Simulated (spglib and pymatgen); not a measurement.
```cif
data_Gd2Ge3Zn6
_chemical_formula_sum 'Gd2 Zn6 Ge3'
_space_group_name_H-M_alt 'P-62m'
_space_group_IT_number 189
_space_group_name_Hall 'P -6 -2'
_cell_length_a 7.54455
_cell_length_b 7.54455
_cell_length_c 4.01278
_cell_angle_alpha 90.000
_cell_angle_beta 90.000
_cell_angle_gamma 120.000
loop_
_atom_site_label
_atom_site_type_symbol
_atom_site_symmetry_multiplicity
_atom_site_Wyckoff_symbol
_atom_site_fract_x
_atom_site_fract_y
_atom_site_fract_z
_atom_site_occupancy
Gd1 Gd 2 c 0.33333 0.66667 0.00000 1
Zn1 Zn 3 g 0.28577 0.28577 0.50000 1
Zn2 Zn 3 f 0.00000 0.19013 0.00000 1
Ge1 Ge 3 g 0.61387 0.61387 0.50000 1
```

Question: Do the factor-group analysis of the Γ-point phonons.

Answer: Point group -6m2, 11 atoms in the primitive cell, 33 modes. Γ = 3A1' + 3A2' + 8E' + A1'' + 4A2'' + 3E''. Acoustic: E' + A2''. IR active: 7E' + 3A2''. Raman active: 3A1' + 7E' + 3E''. Silent: 3A2' + A1''. (Labels as in phonopy's character tables, standard setting.)

Coordinates from mp-582406 of the Materials Project (computed, not measured). Analysis: spglib and pymatgen, 0.01 Å.
